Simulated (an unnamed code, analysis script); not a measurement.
Records of electronic-structure calculations.

CrTe4Au: E(q) by the generalised Bloch theorem. The structure is monoclinic, space group P2/m (No. 10). Conventional cell: a = 5.608 Å, b = 4.042 Å, c = 7.573 Å, α = 90.00°, β = 91.10°, γ = 90.00°. Nearest to Cr lie 6 Te at 2.75 to 2.77 Å. Nearest to Te lie 2 Au at 2.69 Å and 1 Cr at 2.75 Å. Nearest to Te lie 2 Cr at 2.77 Å and 1 Te at 2.85 Å and 1 Au at 3.32 Å. Nearest to Au lie 6 Te at 2.69 to 3.32 Å. Farther neighbours and most contacts between anions are not listed. The calculation used PBEsol with U = 3.5 eV on Cr d (ortho-atomic projectors), PAW set soft_1 (files made for PBE); spin spirals by the generalised Bloch theorem, no spin–orbit coupling (and 2 further levels or steps) in the unnamed code and analysis script 1, with cutoff 420 eV, 8×8×4 k-mesh, Fermi-Dirac occupations, smearing width 0.05 eV, cone angle 90 °, wavevectors 8, starting moments 3.51 0 0 0 0 0 μB in one of its runs. The lowest point with a result is q = (-0.5, 0, 0), -58.8 meV a magnetic atom from q = 0. The highest point with a result is 0 meV a magnetic atom. The state at q = (-0.5, 0, 0) lies 58.8 meV a magnetic atom below the ferromagnetic start, so that start is not the lowest state; a flat spiral with q made of halves, on one magnetic atom a cell, is a collinear order of a doubled cell. The moments change by at most 2 % from their size at q = 0, so they are nearly rigid. The program's warnings: filled band counts differ across k points and symmetry auto disabled. No spin model is given, since the shells that these points fix do not link the atoms in all directions. Points of the path without a result: 1. They can lie above or below those tabled.

```
Cr Te Au
1.0
     5.60790    0.00000    0.00000
     0.00000    4.04164    0.00000
    -0.14488    0.00000    7.57168
Cr Te Au
1 4 1
Direct
  0.00000 0.50000 0.50000
  0.78514 0.50000 0.17000
  0.70269 0.00000 0.61606
  0.21486 0.50000 0.83000
  0.29731 0.00000 0.38394
  0.00000 0.00000 0.00000
```

Measured cost of this study's runs, whether or not they are used above (unnamed code, CrTe4Au, 6 atoms, cutoff 420 eV), on shared hosts:

| run | level | k-mesh | hardware | runs | wall time |
| --- | --- | --- | --- | --- | --- |
| SCF | PBEsol+U, spin-polarised | 6×8×4 | 2 threads of Arm Neoverse V2 | 1 | 16 min |
| SCF, from a saved state | PBEsol+U, spin-polarised | 7×10×5 | 4 threads of Arm Neoverse V2 | 1 | 32 s |
| SCF, from a saved state | PBEsol+U, spin spiral | 8×8×4 | 4 threads of Arm Neoverse V2 | 7 | 6.9 to 11 min each |
| SCF, from a saved state (stopped at its time limit) | PBEsol+U, spin spiral | 8×8×4 | 4 threads of Arm Neoverse V2 | 1 | 8.5 min |

Each time is that of one step. Some steps read the files of earlier runs, which need not all be listed here.

[Logs and program files are shortened in this print: banners, set-up blocks, solver, clock and traceback lines can be left out without a mark of their own.]

[Logs are printed without paths, hosts, clocks, repeated set-up lines and the standing remarks that a program may print on its own settings, such as how far it seeks lower states.]

[Hosts, paths, dates, database ids (printed as entryN), source tags and the programs' standing remarks are cut or masked in the printed files.]
